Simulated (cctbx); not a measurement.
# Symmetry from intensities

Cell: a = 4.9430 Å, b = 8.2340 Å, c = 8.4420 Å, α = 90.00°, β = 90.00°, γ = 90.00°. Expected content of the cell: Ho2 Cu12 Fe4 Al8.

Simulated single-crystal data (cctbx): Mo Kα, λ = 0.71073 Å, to d = 0.7 Å, 80 % of the full sphere, strongest reflection 5000 counts, noise from counting, a 6 % proportional error and a noise floor of 4 counts (s.d.); no absorption, some extinction.

A first pass over the reflections prints:

```text
3376 reflections to d = 0.701 A
centring   violations  <I/sigma> of those
    A        591 of  1699      3.6
    B        637 of  1707      3.7
    C        642 of  1714      3.8
    I          1 of  1705      0.0
    R        835 of  2275      3.9
    F        935 of  2560      3.7
Laue class    unique    Rint  (classes that these axes allow; Friedel mates merged)
I 1 2/m 1         552   0.055
I 1 1 2/m         553   0.055
I 2/m 1 1         573   0.055
I m m m           323   0.060
space group    extra absences  I>4sigma  <I/sigma>
I 2 2 2                 0          0         -  acentric
I 21 21 21              0          0         -  acentric
I m m 2                 0          0         -  acentric
I 2 m m                 0          0         -  acentric
I m 2 m                 0          0         -  acentric
I m m m                 0          0         -  centric
Wilson B = 0.67 A^2   <|E^2-1|> = 0.765 (0.968 centric, 0.736 acentric)   E^2>4: 1.3 %
shell (A)         n   <I/sigma>
 5.89 - 1.40     51     19.3
 1.40 - 1.11     43     18.2
 1.11 - 0.97     38     16.6
 0.97 - 0.88     41     18.4
 0.88 - 0.82     37     11.9
 0.82 - 0.77     41     16.6
 0.77 - 0.73     38     15.1
 0.73 - 0.70     34     13.1
```

**Question.** What are the lattice type, the Laue class and the likely space group?

The reflections that I centring forbids are absent (⟨I/σ⟩ near 0), so the lattice is I.

Rint stays low (0.055 to 0.060) up to I m m m, the highest class in these axes.

6 settings pass the absence test. No glide or screw absences show, which leaves I 2 2 2, I 21 21 21, I m m 2, I 2 m m, I m 2 m and I m m m.

⟨|E²−1|⟩ = 0.765 leans to a non-centrosymmetric structure. Here that hint misleads: the statistic assumes many like atoms on general positions, and few, heavy or special-position atoms break it. The Wilson B of 0.67 Å² means U ≈ 0.0085 Å².

The true group is Immm (no. 71), Laue class mmm, centrosymmetric. The tables only narrow the choice to the tied entries; cell content, site symmetry and trial solutions must settle it.

This is a model crystal, built by substitution and not relaxed, with assumed displacement parameters.

Cost of the run (cctbx, space-group search, HoAl4Fe2Cu6): 0.24 s of wall time on 1 thread of Arm Neoverse V2, shared host.

[Logs are printed without paths, hosts, clocks, repeated set-up lines and the standing remarks that a program may print on its own settings, such as how far it seeks lower states.]
